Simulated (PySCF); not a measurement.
Gas-phase reaction: 2 SnH4 + SnHCl3 ⇌ 3 SnH3Cl

Energies from PySCF (xtb for GFN2), thermal terms from the rigid-rotor harmonic-oscillator model, ideal gas at 1 bar. † marks an energy on the PBE0/def2-TZVP geometry and frequencies; other levels use their own. All species are closed-shell singlets. B3LYP is the form with VWN-RPA correlation. Sn: scalar-relativistic def2 core potential, no spin-orbit coupling. SnHCl3, SnH3Cl: computed as isolated molecules; such fragments, hydroxides, amides, oligomers or adducts are transient or little studied in the gas.

```csv
level,"ΔH°(298 K), kJ"
B3LYP/def2-TZVP†,…
GFN2-xTB,…
PBE0/def2-SVP†,-2
r2SCAN/def2-TZVP†,-3
LDA/def2-TZVP†,4
```

Q: Complete the blanks.

A: 
- B3LYP/def2-TZVP†, ΔH°(298 K), kJ: -8
- GFN2-xTB, ΔH°(298 K), kJ: 8
